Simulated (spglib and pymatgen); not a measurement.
Here is the system:

```xyz
32
Lattice="7.2176 -3.3714 0.0000 7.2176 3.3714 0.0000 -5.5513 0.0000 8.8194" Properties=species:S:1:pos:R:3 pbc="T T T"
Y      2.3871     1.6500     8.5160
Y      6.4969    -1.6500     0.3034
Y      3.7213     1.6500     4.7131
Y      5.1627    -1.6500     4.1063
Y      1.4844    -0.8253     5.8587
Y      7.3995     0.8253     2.9607
Y      4.6239    -0.8253     7.3704
Y      4.2601     0.8253     1.4490
Si     7.9677    -0.6109     6.1127
Si     0.9163     0.6109     2.7067
Si    -1.8593    -0.6109     7.1164
Si    10.7433     0.6109     1.7030
O      2.4920    -0.6426     7.9137
O      6.3920     0.6426     0.9058
O      3.6164    -0.6426     5.3155
O      5.2676     0.6426     3.5040
O      8.4083     0.4653     4.9724
O      0.4757    -0.4653     3.8470
O     -2.2999     0.4653     8.2567
O     11.1839    -0.4653     0.5627
O      6.4044    -0.9919     5.9566
O      2.4796     0.9919     2.8628
O     -0.2961    -0.9919     7.2725
O      9.1801     0.9919     1.5469
O      4.5013    -1.4416     1.5796
O      4.3827     1.4416     7.2399
O      7.1583    -1.4416     2.8302
O      1.7256     1.4416     5.9893
O     11.1378     0.0229     3.1723
O     -2.2539    -0.0229     5.6471
O      0.5218     0.0229     1.2374
O      8.3622    -0.0229     7.5821
```

### Question
What is the symmetry of this crystal? Give space group, standard cell and sites.

### Answer
Monoclinic, point group 2/m, Pearson symbol mS64; the primitive cell holds 32 atoms. Sites, in one of the equivalent choices of origin:

Space group C2/c (No. 15); a = 14.435 Å, b = 6.743 Å, c = 10.421 Å, α = γ = 90.00°, β = 122.19°

| atom | site | symmetry | x | y | z |
|---|---|---|---|---|---|
| Y | 8f | 1 | 0.0367 | 0.2553 | 0.4656 |
| Y | 8f | 1 | 0.3583 | 0.1224 | 0.1643 |
| Si | 8f | 1 | 0.1815 | 0.0906 | 0.3069 |
| O | 8f | 1 | 0.4823 | 0.0953 | 0.1027 |
| O | 8f | 1 | 0.2993 | 0.4310 | 0.0638 |
| O | 8f | 1 | 0.2966 | 0.1471 | 0.3246 |
| O | 8f | 1 | 0.1193 | 0.2862 | 0.3209 |
| O | 8f | 1 | 0.0901 | 0.0034 | 0.1403 |

Structure: Materials Project mp-3520, relaxed with DFT. Worked out with spglib and pymatgen to 0.01 Å.
